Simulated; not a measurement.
## Unnamed-code run on a (100) slab of Ga (cut from a parent of space group no. 63; 8 atoms in the cell): self-consistent single point

Method of the run: LDA (PW92), PAW files made with PBE (plane waves; the unnamed code).

Input:

Input for a build of the unnamed code from before 0.2:
```yaml
# Ga
crystal:
  lattice:
    - [4.653260, 0.000000, 0.000000]
    - [0.000000, 4.488250, 0.000000]
    - [0.000000, 0.000000, 22.296100]
  atoms:
    - { symbol: Ga, position: [0.675729, 0.251060, 0.471116] }
    - { symbol: Ga, position: [0.335217, 0.750633, 0.358908] }
    - { symbol: Ga, position: [0.323551, 0.748674, 0.470591] }
    - { symbol: Ga, position: [0.666952, 0.247427, 0.358467] }
    - { symbol: Ga, position: [0.167593, 0.248326, 0.639554] }
    - { symbol: Ga, position: [0.826894, 0.753982, 0.529235] }
    - { symbol: Ga, position: [0.833613, 0.756278, 0.641816] }
    - { symbol: Ga, position: [0.170451, 0.243620, 0.530313] }
basis:
  ecutwfc: 420.0 eV
kpoints:
  mp_grid: { grid: [5, 5, 1] }
hamiltonian:
  xc: lda
  pseudopotentials: { paw: { folder: ./paw }, kind: paw }
scf:
  occupations: { method: fermi_dirac, width: 0.136 eV }
output:
  forces: true
  eigenvalues: true
  stress: true
```

The program printed (abridged):

```
WARN dft: RAYON_NUM_THREADS=1 ignored (pool sized by the plan → 1); use --threads N
scf.n_bands auto-derived: 65 (N_el = 104.0; filled up to band 52; 63 by the electrons, moments and atoms)
Pseudopotentials: kind: paw
Pseudopotential: Ga, paw, valence charge 13
Crystal: 8 atoms, lattice volume = 465.654 Å³
Basis set: ecut = 420 eV, 9135 PW (Γ)
Bands: 65, of which v1, the nominal top of the filled ones, is band 52 counted from 1 (51 counted from 0)
Symmetry: 1 space group operations
Space group: P1 (ITA 1), of the structure as read, at distance tolerance 7.8e-5 Å
k-points: 13 of 25 (time reversal used)
PAW frozen core: Ga, regenerated for the run's functional, and the local potential with it
Initial density: superposition of atomic densities (neutral atoms: chi_scale 0, normalization atom)
Initial wavefunctions: pseudopotential atomic-orbital guess
Eigensolver: davidson
Functional: x = slater, c = lda
SCF iter   1: F=—  HF=-29652.881320 eV  |F-HF|=—  |Δ(HF+E_count)|=         —  Δρ=1.43e-2  dr2=5.38e0  ethr=3.10e-3  ⟨swp⟩=6.9  Hψ=3169  notcnv=0  defer=2
all-band conjugate gradients solve this SCF's bands
preconditioner: auto → LDOS
SCF iter   2: F=—  HF=-29652.397005 eV  |F-HF|=—  |Δ(HF+E_count)|=   4.84e-1  Δρ=1.21e-2  dr2=6.16e-1  ethr=3.10e-3  ⟨swp⟩=3.0  Hψ=1933  notcnv=0  defer=9
SCF iter   3: F=—  HF=-29652.206806 eV  |F-HF|=—  |Δ(HF+E_count)|=   1.90e-1  Δρ=5.28e-3  dr2=9.95e-2  ethr=5.92e-4  ⟨swp⟩=2.4  Hψ=1679  notcnv=0  defer=9
SCF iter   4: F=—  HF=-29652.110918 eV  |F-HF|=—  |Δ(HF+E_count)|=   9.59e-2  Δρ=8.14e-4  dr2=1.12e-2  ethr=9.57e-5  ⟨swp⟩=2.0  Hψ=1682  notcnv=0  defer=9
SCF iter   5: F=—  HF=-29652.108687 eV  |F-HF|=—  |Δ(HF+E_count)|=   2.23e-3  Δρ=2.12e-4  dr2=2.97e-4  ethr=1.07e-5  ⟨swp⟩=2.0  Hψ=964  notcnv=0  defer=9
SCF iter   6: F=—  HF=-29652.108680 eV  |F-HF|=—  |Δ(HF+E_count)|=   7.38e-6  Δρ=5.51e-5  dr2=3.05e-5  ethr=2.86e-7  ⟨swp⟩=2.0  Hψ=1522  notcnv=0  defer=9
SCF iter   7: F=—  HF=-29652.108685 eV  |F-HF|=—  |Δ(HF+E_count)|=   5.19e-6  Δρ=2.20e-5  dr2=3.01e-6  ethr=2.93e-8  ⟨swp⟩=2.6  Hψ=1570  notcnv=0  defer=9
SCF iter   8: F=—  HF=-29652.108687 eV  |F-HF|=—  |Δ(HF+E_count)|=   2.37e-6  Δρ=7.71e-6  dr2=2.04e-7  ethr=2.90e-9  ⟨swp⟩=2.0  Hψ=1528  notcnv=0  defer=9
SCF iter   9: F=-29652.108687 eV  HF=-29652.108687 eV  |F-HF|=9.52e-9  |Δ(HF+E_count)|=   7.94e-8  Δρ=2.18e-6  dr2=2.37e-8  ethr=9.62e-11  ⟨swp⟩=12.5  Hψ=4326  notcnv=0
SCF 1 converged in 9 iterations: F = -29652.108687 eV  dr2 = 2.37e-8
SCF converged after 9 iterations
Free energy (F): -29652.108687 eV
Harris-Foulkes:  -29652.108687 eV  (|F-HF|=9.52e-9)
Internal energy: -29651.878756 eV  (E = F + TS)
E sigma→0 (E₀):  -29651.993722 eV
Entropy (-TS):   -0.229931 eV (-28.741 meV/atom)
Fermi energy:    -0.116160 eV
--- Per-component energies (eV) ---
  E_band       = -1299.904608
  E_kinetic    = 887.824282
  E_local      = -84248.357485  (includes V_loc(G=0)·N_el)
  E_nonlocal   = -768.296872
  E_hartree    = 43228.465723
  E_xc         = -504.598240
  E_vxc        = -449.775939  (∫ρ·V_xc dr)
  E_paw        = -15268.259731  (= ΣΔE_a)
  E_vpaw       = -3178.227585  (= ΣTr[D̂ρ^β])
  E_aug_tail   = -0.001800  (compensation charges beyond the density's cutoff)
  E_ewald      = 27007.517515
  E_core_change = 13.827851  (= ΣΔE_core)
  E_smearing   = -0.229931  (= −TS)
  E_closure    = -0.000000  (closes the sum)
  Σ components = -29652.108687   (vs F -29652.108687, Δ=0.00e0)
--- Forces (eV/Å), atoms counted from 1 ---
  atom   1  Ga    -0.26794728     0.03965051    -0.08455026
  atom   2  Ga     0.40241709    -0.01996438    -0.17090112
  atom   3  Ga     0.21581201    -0.04808989     0.02120685
  atom   4  Ga    -0.39722333     0.01747450    -0.08185653
  atom   5  Ga    -0.38931050     0.06511922     0.44703191
  atom   6  Ga     0.09314858    -0.09361674     0.06626271
  atom   7  Ga     0.37920973    -0.05353808     0.09367829
  atom   8  Ga    -0.03609801     0.09297517    -0.29108726
  max |Σ_I F_I| component: 2.15e-4 eV/Å
--- Stress (GPa, compression-positive) ---
       -2.373994       0.064139       0.014659
        0.064139      -2.150764       0.016790
        0.014659       0.016790       0.815303
  P = ⅓ Tr σ = -1.2365 GPa (-12.365 kbar)
  The stress holds the Pulay correction. Without it, at fixed plane waves, as pw.x and ABINIT print it: P = -1.2434 GPa
--- Band table (eV; the first three rows and the last of 13) ---
  k-point 0: bands = ["-15.3055", "-15.2687", "-15.2387", "-15.2118", "-15.1970", "-15.1829", "-15.1707", "-15.1481", "-15.1260", "-15.1016", "-15.0980", "-15.0886", "-15.0732", "-15.0395", "-15.0124", "-15.0072", "-15.0059", "-14.9915", "-14.9810", [...]
  k-point 1: bands = ["-15.2961", "-15.2666", "-15.2417", "-15.2124", "-15.1914", "-15.1822", "-15.1711", "-15.1556", "-15.1268", "-15.1207", "-15.1009", "-15.0784", "-15.0684", "-15.0381", "-15.0258", "-14.9956", "-14.9921", "-14.9834", "-14.9696", [...]
  k-point 2: bands = ["-15.2774", "-15.2578", "-15.2296", "-15.2184", "-15.1999", "-15.1952", "-15.1869", "-15.1651", "-15.1446", "-15.1198", "-15.0720", "-15.0509", "-15.0446", "-15.0369", "-15.0198", "-15.0043", "-15.0001", "-14.9972", "-14.9901", [...]
  k-point 12: bands = ["-15.2952", "-15.2683", "-15.2590", "-15.2419", "-15.2000", "-15.1871", "-15.1778", "-15.1656", "-15.1342", "-15.0967", "-15.0921", "-15.0650", "-15.0618", "-15.0588", "-15.0354", "-15.0215", "-14.9778", "-14.9724", [...]
```

The run converged in 9 iterations.

The starting cell comes from a database of computed structures (which also holds hypothetical and non-ambient phases and stackings), without a prior relaxation at this level. The slab is cut from that crystal, and its faces are unrelaxed. Its atoms were displaced at random.
